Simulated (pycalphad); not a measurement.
# Effect of Ta content in Ti-Ta

Computed with pycalphad from the COST 507 light-alloy database (1999), at 1 atm. The data set is of 1999 and partly superseded. Phase fractions are per mole of atoms.

```json
[
 {"alloy": "Ti-8.305Ta (wt.%)", "liquidus (°C)": "1698", "first solid": "bcc", "solidus (°C)": "1687", "phases at 977 °C": "bcc 1.00"},
 {"alloy": "Ti-15.65Ta (wt.%)", "liquidus (°C)": "1727", "first solid": "bcc", "solidus (°C)": "1705", "phases at 977 °C": "bcc 1.00"},
 {"alloy": "Ti-28.08Ta (wt.%)", "liquidus (°C)": "1782", "first solid": "bcc", "solidus (°C)": "1741", "phases at 977 °C": "bcc 1.00"},
 {"alloy": "Ti-38.17Ta (wt.%)", "liquidus (°C)": "1835", "first solid": "bcc", "solidus (°C)": "1775", "phases at 977 °C": "bcc 1.00"},
 {"alloy": "Ti-46.54Ta (wt.%)", "liquidus (°C)": "1886", "first solid": "bcc", "solidus (°C)": "1809", "phases at 977 °C": "bcc 1.00"},
 {"alloy": "Ti-59.61Ta (wt.%)", "liquidus (°C)": "1989", "first solid": "bcc", "solidus (°C)": "1877", "phases at 977 °C": "bcc 1.00"}
]
```
